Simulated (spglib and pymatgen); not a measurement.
## K$_{2}$LiScF$_{6}$ structure problem

```yaml
crystal:
  lattice:
    - [0.00000, 4.14480, 4.14480]
    - [4.14480, 0.00000, 4.14480]
    - [4.14480, 4.14480, 0.00000]
  atoms:
    - { symbol: K, position: [0.25000, 0.25000, 0.25000] }
    - { symbol: K, position: [0.75000, 0.75000, 0.75000] }
    - { symbol: Li, position: [0.50000, 0.50000, 0.50000] }
    - { symbol: Sc, position: [0.00000, 0.00000, 0.00000] }
    - { symbol: F, position: [0.24559, 0.24559, 0.75441] }
    - { symbol: F, position: [0.75441, 0.75441, 0.24559] }
    - { symbol: F, position: [0.75441, 0.24559, 0.24559] }
    - { symbol: F, position: [0.24559, 0.75441, 0.75441] }
    - { symbol: F, position: [0.24559, 0.75441, 0.24559] }
    - { symbol: F, position: [0.75441, 0.24559, 0.75441] }
```

**Question.** Give it as an XYZ file.

**Answer.** 
```xyz
10
Lattice="0.0000 4.1448 4.1448 4.1448 0.0000 4.1448 4.1448 4.1448 0.0000" Properties=species:S:1:pos:R:3 pbc="T T T"
K      2.0724     2.0724     2.0724
K      6.2172     6.2172     6.2172
Li     4.1448     4.1448     4.1448
Sc     0.0000     0.0000     0.0000
F      4.1448     4.1448     2.0358
F      4.1448     4.1448     6.2538
F      2.0358     4.1448     4.1448
F      6.2538     4.1448     4.1448
F      4.1448     2.0358     4.1448
F      4.1448     6.2538     4.1448
```

Structure: Materials Project mp-1111110, relaxed with DFT. Worked out with spglib and pymatgen to 0.01 Å.
